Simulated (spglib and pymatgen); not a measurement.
```
CELL_PARAMETERS angstrom
      8.52617    -3.42046     0.00000
      8.52617     3.42046     0.00000
     -0.67841     0.00000     7.35372
ATOMIC_POSITIONS crystal
  La 0.19755 0.98571 0.91027
  La 0.80245 0.01429 0.08973
  La 0.01429 0.80245 0.58973
  La 0.98571 0.19755 0.41027
  La 0.78074 0.65004 0.82862
  La 0.21926 0.34996 0.17138
  La 0.34996 0.21926 0.67138
  La 0.65004 0.78074 0.32862
  La 0.57276 0.42724 0.75000
  La 0.42724 0.57276 0.25000
  Ir 0.40306 0.82200 0.58145
  Ir 0.59694 0.17800 0.41855
  Ir 0.17800 0.59694 0.91855
  Ir 0.82200 0.40306 0.08145
```

Task: Compute the reciprocal basis b1, b2, b3 (a_i·b_j = 2π δ_ij).

Result: rows in 1/Å:
```
 0.3685  -0.9185   0.0340
 0.3685   0.9185   0.0340
 0.0000   0.0000   0.8544
```

Zone volume 0.5783 Å⁻³.

Task: How many irreducible k-points remain of a Γ-centred 6×6×6 mesh, with time reversal?

Result: 68 of 216.

The structure is the DFT-relaxed one (GGA, GGA+U or r2SCAN) of Materials Project entry mp-1104396. By spglib and pymatgen, symprec 0.01 Å.
